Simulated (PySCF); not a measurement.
Gas-phase reaction: 2 SiH4 = Si2H5 + 3 H

Computed with PySCF and rigid-rotor harmonic-oscillator thermochemistry at 1 bar. † marks an energy on the PBE0/def2-TZVP geometry and frequencies. Open shells (unrestricted): Si2H5 (multiplicity 2), H (multiplicity 2); the rest are closed-shell singlets. B3LYP is the form with VWN-RPA correlation. Si2H5: computed as isolated molecules; such fragments, hydroxides, amides, oligomers or adducts are transient or little studied in the gas.

B3LYP/def2-TZVP† gives ΔH°(298 K) = 826 kJ.

**Question.** What do PBE0/def2-QZVP†, HF/def2-TZVP†, ωB97M-V/def2-TZVP† give?

**Answer.** PBE0/def2-QZVP†: 776 kJ; HF/def2-TZVP†: 658 kJ; ωB97M-V/def2-TZVP†: 823 kJ. For scale, ΔH°(298 K) is 826 kJ at this level, 823 kJ at ωB97M-V/def2-TZVP†, and runs from 644 to 1029 kJ over the 20 levels computed.
